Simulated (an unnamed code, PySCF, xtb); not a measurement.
Bonds broken one at a time in the series SiF3-X. All species are isolated molecules in the gas phase. One relaxed conformer stands for each flexible species; it need not be the lowest. Strings in code marks are SMILES.

Quantity: homolytic bond dissociation enthalpy at 298 K (no spin–orbit term), in kJ/mol. Enthalpy corrections at 298 K come from GFN2-xTB frequencies (xtb).

Level 1: frozen-core CCSD(T)/def2-TZVPP // r2SCAN-D4/def2-TZVP (unnamed code)
Level 2: PBE-D3(BJ)/def2-TZVP // r2SCAN-D4/def2-TZVP (PySCF)
Level 3: B3LYP/3-21G // r2SCAN-D4/def2-TZVP (PySCF)
Level 4: HF/def2-TZVPP // r2SCAN-D4/def2-TZVP (unnamed code)

```
species                                                                                    level 1  level 2  level 3  level 4
-----------------------------------------------------------------------------------------  -------  -------  -------  -------
F–Si bond of `F[Si](F)(F)Cl`, giving `F[Si](F)Cl` and `[F]`                                  667.7    657.4    583.7    518.3
Si–F bond of `N[Si](F)(F)F`, giving `N[Si](F)F` and `[F]`                                    680.9    669.0    627.4    536.6
F–Si bond of `F[Si](F)(F)[SeH]`, giving `F[Si](F)[SeH]` (F–Si–Se–H torsion 62°) and `[F]`    657.6    646.8    576.2    510.1
```
